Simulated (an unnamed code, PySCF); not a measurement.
Process, species as SMILES: FC(F)(F)Br [bromo(trifluoro)methane] → F atom + F[C](F)Br (the C-F bond at the site shown breaks; other sites are not compared here)
Structures are relaxed separately at B3LYP-D3(BJ)/def2-TZVP in the unnamed code. Frequencies are from the unnamed code or PySCF.

Property: bond dissociation energy (0 K, with B3LYP-D3(BJ) harmonic zero-point energies), in kJ/mol. Correlated levels leave the core frozen unless marked. Open shells are spin-unrestricted. Spin-orbit coupling is left out. The frozen core is the preceding noble-gas configuration, with the filled d and f shells of earlier blocks. Non-relativistic. CBS(X,Y): correlation extrapolated as X^-3; Hartree-Fock from the larger set. [CCSD(T)-MP2]/basis is that difference in the basis named.

```csv
level,program,bond dissociation energy (kJ/mol)
BLYP-D3(BJ)/def2-TZVPD,unnamed code + dftd3,?
B2GP-PLYP-D3(BJ)/def2-TZVPD,unnamed code + dftd3,?
"RI-MP2/CBS(cc-pVTZ,cc-pVQZ)+[CCSD(T)-MP2]/cc-pVTZ",unnamed code,509.6
```

Q: Some entries are withheld; supply them.

A: 
- BLYP-D3(BJ)/def2-TZVPD, bond dissociation energy (kJ/mol): 481.4
- B2GP-PLYP-D3(BJ)/def2-TZVPD, bond dissociation energy (kJ/mol): 491.1
